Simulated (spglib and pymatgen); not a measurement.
Space group Pm-3m (No. 221); a = 5.0499 Å, b = 5.0499 Å, c = 5.0499 Å, α = 90.00°, β = 90.00°, γ = 90.00°

```json
[
 {"atom": "Ca", "site": "3c", "symmetry": "4/mm.m", "x": "0.0000", "y": "0.5000", "z": "0.5000"},
 {"atom": "Pb", "site": "1a", "symmetry": "m-3m", "x": "0.0000", "y": "0.0000", "z": "0.0000"}
]
```

The cell is strained by +3 % along [100]; perpendicular directions and fractional coordinates are kept.

Problem. What space group results, and how do the sites split?

Solution. Tetragonal, point group 4/mmm (order 16, from 48), Pearson symbol tP4. (No energy is implied.) Sites in one of the equivalent settings:

Space group P4/mmm (No. 123); a = b = 5.050 Å, c = 5.201 Å, α = β = γ = 90.00°

```csv
atom,site,symmetry,x,y,z
Ca,1c,4/mmm,0.5000,0.5000,0.0000
Ca,2e,mmm.,0.0000,0.5000,0.5000
Pb,1a,4/mmm,0.0000,0.0000,0.0000
```

Structure: Materials Project mp-30479, relaxed with DFT. By spglib and pymatgen, symprec 0.01 Å.
